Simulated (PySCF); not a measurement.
Gas-phase reaction: 2 N2H2 + 2 SiH + Si2H6 → 4 H2SiNH

Energies from PySCF, thermal terms from the rigid-rotor harmonic-oscillator model, ideal gas at 1 bar. † marks an energy on the PBE0/def2-TZVP geometry and frequencies; other levels use their own. CCSD(T) freezes the core. 6-31G* has spherical d functions here. Open shells (unrestricted): SiH (multiplicity 2, electronic degeneracy 4); the rest are closed-shell singlets. Spin-orbit splitting is ignored; it lowers the true energy and changes the entropy of SiH. H2SiNH: computed as isolated molecules; such fragments, hydroxides, amides, oligomers or adducts are transient or little studied in the gas. CCSD(T) isn't extrapolated to the basis-set limit; its ΔH°(298 K) is -411.1 kJ in def2-SVP and -520.9 kJ in def2-TZVPP. The harmonic model lacks anharmonicity and excited electronic states, which grow with temperature; levels with a mode under 35 cm⁻¹ are left out. Internal rotation in Si2H6 is treated as a harmonic vibration of one conformer, which makes the entropy rough. Warning, large T1 diagnostic: H2SiNH, SiH (CCSD(T)/def2-SVP†, CCSD(T)/def2-TZVPP†).

ΔH° and ΔS° at 298 K: BLYP/def2-TZVP† -541 kJ, -124 J/K; CCSD(T)/def2-SVP† -411 kJ, -124 J/K; CCSD(T)/def2-TZVPP† -521 kJ, -124 J/K; HF/6-31G* -242 kJ, -126 J/K; HF/def2-TZVP† -337 kJ, -124 J/K; M06-2X/def2-TZVP† -538 kJ, -124 J/K.

With the heat capacities included, give log10 K (1 bar) at 500, 600, 800, 1600, 1800 K from BLYP/def2-TZVP†, CCSD(T)/def2-SVP†, CCSD(T)/def2-TZVPP†, HF/6-31G*, HF/def2-TZVP†, M06-2X/def2-TZVP†.


| T (K) | BLYP/def2-TZVP† | CCSD(T)/def2-SVP† | CCSD(T)/def2-TZVPP† | HF/6-31G* | HF/def2-TZVP† | M06-2X/def2-TZVP† |
|---|---|---|---|---|---|---|
| 500 | 50.1 | 36.5 | 48.0 | 18.7 | 28.8 | 49.8 |
| 600 | 40.7 | 29.4 | 38.9 | 14.5 | 22.9 | 40.4 |
| 800 | 29.0 | 20.5 | 27.7 | 9.3 | 15.7 | 28.8 |
| 1600 | 11.7 | 7.4 | 11.0 | 1.8 | 5.0 | 11.6 |
| 1800 | 9.8 | 6.0 | 9.2 | 1.0 | 3.9 | 9.7 |
